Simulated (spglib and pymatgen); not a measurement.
```cif
data_Co5La
_chemical_formula_sum 'La1 Co5'
_space_group_name_H-M_alt 'P6/mmm'
_space_group_IT_number 191
_space_group_name_Hall '-P 6 2'
_cell_length_a 5.02268
_cell_length_b 5.02268
_cell_length_c 3.96039
_cell_angle_alpha 90.000
_cell_angle_beta 90.000
_cell_angle_gamma 120.000
loop_
_atom_site_label
_atom_site_type_symbol
_atom_site_symmetry_multiplicity
_atom_site_Wyckoff_symbol
_atom_site_fract_x
_atom_site_fract_y
_atom_site_fract_z
_atom_site_occupancy
La1 La 1 a 0.00000 0.00000 0.00000 1
Co1 Co 2 c 0.33333 0.66667 0.00000 1
Co2 Co 3 g 0.50000 0.50000 0.50000 1
```

Do the factor-group analysis of the Γ-point phonons.

Point group 6/mmm, 6 atoms in the primitive cell, 18 modes. Γ = B1g + E2g + 3A2u + B1u + B2u + 4E1u + E2u. Acoustic: A2u + E1u. IR active: 2A2u + 3E1u. Raman active: E2g. Silent: B1g + B1u + B2u + E2u. (Labels as in phonopy's character tables, standard setting.)

Which tensor components does the point group allow?


| Property | Result |
|---|---|
| Point group | 6/mmm |
| Centre of inversion | yes |
| Chiral (Sohncke) group | no |
| Spontaneous polarisation | forbidden |
| Dielectric tensor | 2 independent; non-zero ε11, ε22, ε33 |
| Piezoelectric tensor | all zero |
| Elastic tensor | 5 independent; non-zero C11, C12, C13, C22, C23, C33, C44, C55, C66 |

(Cartesian frame: a along x, b in the xy plane; Voigt indices.)

The structure is the DFT-relaxed one (GGA, GGA+U or r2SCAN) of Materials Project entry mp-1731. (spglib and pymatgen; tolerance 0.01 Å.)
